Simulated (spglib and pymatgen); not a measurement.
```cif
data_Ge8Pd8Yb6
_chemical_formula_sum 'Yb6 Ge8 Pd8'
_space_group_name_H-M_alt 'Immm'
_space_group_IT_number 71
_space_group_name_Hall '-I 2 2'
_cell_length_a 4.19293
_cell_length_b 7.17418
_cell_length_c 13.91680
_cell_angle_alpha 90.000
_cell_angle_beta 90.000
_cell_angle_gamma 90.000
loop_
_space_group_symop_operation_xyz
  'x, y, z'
  '-x, -y, -z'
  '-x, -y, z'
  'x, y, -z'
  'x, -y, -z'
  '-x, y, z'
  '-x, y, -z'
  'x, -y, z'
  'x+1/2, y+1/2, z+1/2'
  '-x+1/2, -y+1/2, -z+1/2'
  '-x+1/2, -y+1/2, z+1/2'
  'x+1/2, y+1/2, -z+1/2'
  'x+1/2, -y+1/2, -z+1/2'
  '-x+1/2, y+1/2, z+1/2'
  '-x+1/2, y+1/2, -z+1/2'
  'x+1/2, -y+1/2, z+1/2'
loop_
_atom_site_label
_atom_site_type_symbol
_atom_site_symmetry_multiplicity
_atom_site_Wyckoff_symbol
_atom_site_fract_x
_atom_site_fract_y
_atom_site_fract_z
_atom_site_occupancy
Yb1 Yb 2 a 0.00000 0.00000 0.00000 1
Yb2 Yb 4 j 0.00000 0.50000 0.12689 1
Ge1 Ge 4 h 0.00000 0.17740 0.50000 1
Ge2 Ge 4 i 0.00000 0.00000 0.22056 1
Pd1 Pd 8 l 0.00000 0.30097 0.32534 1
```

### Question
Which lines does a powder of this crystal give with Fe Kα radiation (λ = 1.93735 Å)?

### Answer
Simulated powder pattern, Fe Kα, λ = 1.93735 Å (kinematic, ideal powder, no thermal factors, no anomalous dispersion; the 30 strongest lines at most, above 1 %, up to 2θ = 90°):

| 2θ (°) | d (Å) | I/Imax (%) | hkl |
|---|---|---|---|
| 16.00 | 6.958 | 4.3 | (002) |
| 28.80 | 3.895 | 5.2 | (013) |
| 31.33 | 3.587 | 5.4 | (020) |
| 35.11 | 3.211 | 12 | (112) |
| 35.37 | 3.188 | 3.2 | (022) |
| 36.29 | 3.111 | 2.5 | (103) |
| 42.46 | 2.675 | 100 | (121) |
| 43.84 | 2.595 | 29 | (015) |
| 45.43 | 2.508 | 94 | (114) |
| 48.68 | 2.350 | 24 | (123) |
| 49.37 | 2.319 | 17 | (006) |
| 49.38 | 2.319 | 10 | (105) |
| 54.22 | 2.126 | 38 | (033) |
| 55.04 | 2.096 | 39 | (200) |
| 58.24 | 1.990 | 8.0 | (132) |
| 59.65 | 1.948 | 3.2 | (026) |
| 59.66 | 1.947 | 12 | (125) |
| 60.74 | 1.916 | 2.9 | (017) |
| 64.56 | 1.814 | 5.8 | (035) |
| 65.38 | 1.794 | 8.8 | (040) |
| 65.79 | 1.784 | 8.7 | (134) |
| 72.53 | 1.638 | 8.6 | (141) |
| 72.88 | 1.631 | 14 | (215) |
| 74.18 | 1.606 | 8.8 | (127) |
| 76.47 | 1.565 | 10 | (028) |
| 77.04 | 1.555 | 9.2 | (206) |
| 77.51 | 1.547 | 2.8 | (136) |
| 80.93 | 1.493 | 25 | (233) |
| 83.78 | 1.451 | 9.7 | (109) |
| 89.85 | 1.372 | 5.4 | (235) |

Structure: Materials Project mp-10415, relaxed with DFT. (spglib and pymatgen; tolerance 0.01 Å.)
